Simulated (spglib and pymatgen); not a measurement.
```cif
data_AlGa3N4
_chemical_formula_sum 'Al1 Ga3 N4'
_space_group_name_H-M_alt 'P-43m'
_space_group_IT_number 215
_space_group_name_Hall 'P -4 2 3'
_cell_length_a 4.47169
_cell_length_b 4.47169
_cell_length_c 4.47169
_cell_angle_alpha 90.000
_cell_angle_beta 90.000
_cell_angle_gamma 90.000
loop_
_atom_site_label
_atom_site_type_symbol
_atom_site_symmetry_multiplicity
_atom_site_Wyckoff_symbol
_atom_site_fract_x
_atom_site_fract_y
_atom_site_fract_z
_atom_site_occupancy
Al1 Al 1 a 0.00000 0.00000 0.00000 1
Ga1 Ga 3 c 0.00000 0.50000 0.50000 1
N1 N 4 e 0.24429 0.24429 0.24429 1
```

**Question.** How many optical modes are there at Γ, of which symmetry, and which show in IR and Raman spectra?

**Answer.** Point group -43m, 8 atoms in the primitive cell, 24 modes. Γ = A1 + E + 2T1 + 5T2. Acoustic: T2. IR active: 4T2. Raman active: A1 + E + 4T2. Silent: 2T1. (Labels as in phonopy's character tables, standard setting.)

Structure: Materials Project mp-1019508, relaxed with DFT. (spglib and pymatgen; tolerance 0.01 Å.)
